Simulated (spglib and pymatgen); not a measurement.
## SnH₈(NF₃)₂ structure problem

An unreduced description of a crystal follows.

```
CELL_PARAMETERS angstrom
     -3.80074    -2.55049    -6.48081
     -4.38491     6.58994     0.54483
      5.91270    -2.09624     0.40634
ATOMIC_POSITIONS crystal
  F  0.84299 0.56540 0.05224
  F  0.30045 0.02286 0.50970
  F  0.14796 0.40491 0.58678
  F  0.14796 0.40491 0.04424
  F  0.84299 0.56540 0.59479
  F  0.69051 0.94746 0.12933
  H  0.24014 0.17235 0.26204
  H  0.48481 0.53196 0.11098
  H  0.50615 0.43836 0.52805
  H  0.66214 0.99859 0.66628
  H  0.32881 0.97172 0.97274
  H  0.75081 0.79796 0.37698
  H  0.24014 0.17235 0.99604
  H  0.75081 0.79796 0.64299
  N  0.32881 0.18362 0.18464
  N  0.66214 0.78669 0.45438
  Sn 0.99548 0.48516 0.81951
```

Determine the space group and list the independent atoms.

Trigonal, point group -3m, Pearson symbol hP17; the primitive cell holds 17 atoms. Sites, in one of the equivalent choices of origin:

Space group P-3m1 (No. 164); a = b = 6.286 Å, c = 4.841 Å, α = β = 90.00°, γ = 120.00°

```
atom  site  symmetry       x       y       z
----  ----  --------  ------  ------  ------
Sn      1a      -3m.  0.0000  0.0000  0.0000
H       2d       3m.  0.6667  0.3333  0.1532
H       6i       .m.  0.4893  0.2447  0.4425
N       2d       3m.  0.6667  0.3333  0.3651
F       6i       .m.  0.1525  0.3050  0.2327
```

Coordinates from mp-24113 of the Materials Project (computed, not measured). By spglib and pymatgen, symprec 0.01 Å.
